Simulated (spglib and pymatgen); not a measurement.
Space group I4/mmm (No. 139); a = b = 12.560 Å, c = 5.007 Å, α = β = γ = 90.00°

```
atom  site  symmetry       x       y       z
----  ----  --------  ------  ------  ------
Ta      8h      m.2m  0.1353  0.1353  0.0000
Ta      8j      m2m.  0.0000  0.1923  0.5000
Fe     16k       ..2  0.1499  0.3501  0.2500
Si      8h      m.2m  0.2910  0.2910  0.0000
Si      8i      m2m.  0.0000  0.2978  0.0000
Si      8j      m2m.  0.0939  0.5000  0.0000
Si      4e       4mm  0.0000  0.0000  0.2493
```

Problem. Decompose the zone-centre vibrations into irreducible representations and say which are IR or Raman active.

Solution. Point group 4/mmm, 30 atoms in the primitive cell, 90 modes. Γ = 7A1g + 7A2g + 7B1g + 6B2g + 9Eg + A1u + 8A2u + 4B1u + 4B2u + 14Eu. Acoustic: A2u + Eu. IR active: 7A2u + 13Eu. Raman active: 7A1g + 7B1g + 6B2g + 9Eg. Silent: 7A2g + A1u + 4B1u + 4B2u. (Labels as in phonopy's character tables, standard setting.)

Problem. Can this crystal be polar, piezoelectric or chiral, and how many independent tensor components has it?

Solution. Point group: 4/mmm
Centre of inversion: yes
Chiral (Sohncke) group: no
Spontaneous polarisation: forbidden
Dielectric tensor: 2 independent; non-zero ε11, ε22, ε33
Piezoelectric tensor: all zero
Elastic tensor: 6 independent; non-zero C11, C12, C13, C22, C23, C33, C44, C55, C66

(Cartesian frame: a along x, b in the xy plane; Voigt indices.)

The structure is the DFT-relaxed one (GGA, GGA+U or r2SCAN) of Materials Project entry mp-1193899. By spglib and pymatgen, symprec 0.01 Å.
